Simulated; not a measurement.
Starting geometry of a relaxation: C3Si3, start arrangement: pentagonal pyramid, atoms in the order Si-C-Si-C-Si-C.

```xyz
6

Si     1.5371     0.0000    -0.1596
C      0.4750     1.4618    -0.1596
Si    -1.2435     0.9035    -0.1596
C     -1.2435    -0.9035    -0.1596
Si     0.4750    -1.4618    -0.1596
C      0.0000     0.0000     0.7981
```
Charge 0, spin multiplicity 1.

Task: What does the optimisation end at, by PBE-D3(BJ)/def2-TZVP, restricted as run?

Result: After 14 energy evaluations the energy has fallen by 784.0 kJ/mol and the atoms rearrange to a network that is three-dimensional, 9 bonds (2 C with 3 neighbours, 1 C with 5 neighbours, 2 Si with 2 neighbours, 1 Si with 3 neighbours). Against the start: No longer counted as bonds: Si1–Si5 (1.81 → 3.52 Å). The end point (Cs): minimum.

Final geometry:
```xyz
6

Si     2.0093     0.7173    -0.0087
C      0.3424     1.2821     0.2160
Si    -1.4326     1.0466    -0.4077
C     -1.1166    -0.7227     0.1966
Si    -0.0645    -2.1322    -0.0365
C      0.2621    -0.1912     0.0405
```

Another start of this set ends 68.5 kJ/mol lower at this level (three-dimensional, 11 bonds (1 C with 4 neighbours, 2 C with 5 neighbours, 1 Si with 2 neighbours, 2 Si with 3 neighbours); Cs). The multiplicity was held at 1; other spin states were not compared, and one may lie lower. Bonds are judged by distance (1.2 times the sum of covalent radii, 1.32 for bridging hydrogen, 1.5 where pieces are held stiffly; atoms across a flat four-ring of two O, N, S or halogen bridges, and doubly bridged s-block atoms, are not joined).
